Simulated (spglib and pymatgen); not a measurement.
Simulated powder pattern, Cu Kα1, λ = 1.54056 Å (kinematic, ideal powder, no thermal factors, no anomalous dispersion; the 14 strongest lines at most, above 1 %, up to 2θ = 90°):

```csv
2θ (°),I/Imax (%)
12.79,39
25.48,85
31.24,68
34.07,100
40.90,23
44.76,36
50.81,23
52.21,26
57.43,42
57.94,16
65.16,11
74.03,12
76.07,15
87.02,9.8
```

### Question
Pick the candidate that matches the pattern.
A) LaNb2ClO6, Pnma (No. 62), a = 9.9573 Å, b = 7.4082 Å, c = 8.4379 Å, α = β = γ = 90.00°
B) La4BrCl3O4, P4mm (No. 99), a = b = 4.1331 Å, c = 14.3362 Å, α = β = γ = 90.00°
C) LaGd(ClO)2, P4mm (No. 99), a = b = 4.0459 Å, c = 6.9177 Å, α = β = γ = 90.00°
D) LaGd3(BrO)4, Amm2 (No. 38), a = 3.9511 Å, b = 7.9067 Å, c = 17.0099 Å, α = β = γ = 90.00°

### Answer
C, LaGd(ClO)2, P4mm (No. 99), a = b = 4.0459 Å, c = 6.9177 Å, α = β = γ = 90.00°

Other candidates: LaGd3(BrO)4, DFT-relaxed, Materials Project mp-1222951; La4BrCl3O4, DFT-relaxed, Materials Project mp-1223072; LaNb2ClO6, DFT-relaxed, Materials Project mp-554475.

Structure: Materials Project mp-1222800, relaxed with DFT. (spglib and pymatgen; tolerance 0.01 Å.)
